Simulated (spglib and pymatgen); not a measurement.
Simulated powder pattern, Cu Kα1, λ = 1.54056 Å (kinematic, ideal powder, no thermal factors, no anomalous dispersion; the 14 strongest lines at most, above 1 %, up to 2θ = 90°):

```csv
2θ (°),I/Imax (%)
16.08,40
32.49,36
33.35,75
33.83,34
34.01,35
35.03,100
38.42,51
39.54,37
40.82,53
42.58,38
43.60,97
43.80,34
50.68,82
56.08,46
```

### Question
Which structure gives this pattern?
A) Mo2As3, C2/m (No. 12), a = 13.3979 Å, b = 3.2769 Å, c = 9.6616 Å, α = γ = 90.00°, β = 124.70°
B) MoP, P-6m2 (No. 187), a = b = 3.2348 Å, c = 3.1823 Å, α = β = 90.00°, γ = 120.00°
C) Si2Mo, I4/mmm (No. 139), a = b = 3.2043 Å, c = 7.8162 Å, α = β = γ = 90.00°
D) InAs, F-43m (No. 216), a = b = c = 6.1071 Å, α = β = γ = 90.00°

### Answer
A, Mo2As3, C2/m (No. 12), a = 13.3979 Å, b = 3.2769 Å, c = 9.6616 Å, α = γ = 90.00°, β = 124.70°

Other candidates: MoP, DFT-relaxed, Materials Project mp-219; Si2Mo, DFT-relaxed, Materials Project mp-2592; InAs, DFT-relaxed, Materials Project mp-20305.

Coordinates from mp-542454 of the Materials Project (computed, not measured). By spglib and pymatgen, symprec 0.01 Å.
